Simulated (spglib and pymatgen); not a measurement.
Simulated powder pattern, Cu Kα1, λ = 1.54056 Å (kinematic, ideal powder, no thermal factors, no anomalous dispersion; the 14 strongest lines at most, above 1 %, up to 2θ = 90°):

```csv
2θ (°),I/Imax (%)
20.63,20
27.29,51
27.81,26
28.71,17
29.22,100
32.12,52
33.92,28
35.73,18
35.79,47
36.94,36
38.06,22
38.86,25
52.38,26
59.05,20
```

Problem. To which candidate does the pattern belong?
(A) BaTe, Fm-3m (No. 225), a = b = c = 7.0898 Å, α = β = γ = 90.00°
(B) BaBr2, Pnma (No. 62), a = 8.3378 Å, b = 5.0137 Å, c = 10.0434 Å, α = β = γ = 90.00°
(C) BaSi2, P-3m1 (No. 164), a = b = 4.0620 Å, c = 5.4091 Å, α = β = 90.00°, γ = 120.00°
(D) CsBr, Pm-3m (No. 221), a = b = c = 4.3256 Å, α = β = γ = 90.00°

Solution. B, BaBr2, Pnma (No. 62), a = 8.3378 Å, b = 5.0137 Å, c = 10.0434 Å, α = β = γ = 90.00°

Other candidates: CsBr, DFT-relaxed, Materials Project mp-22906; BaTe, DFT-relaxed, Materials Project mp-1000; BaSi2, DFT-relaxed, Materials Project mp-7655.

The structure is the DFT-relaxed one (GGA, GGA+U or r2SCAN) of Materials Project entry mp-27456. Worked out with spglib and pymatgen to 0.01 Å.
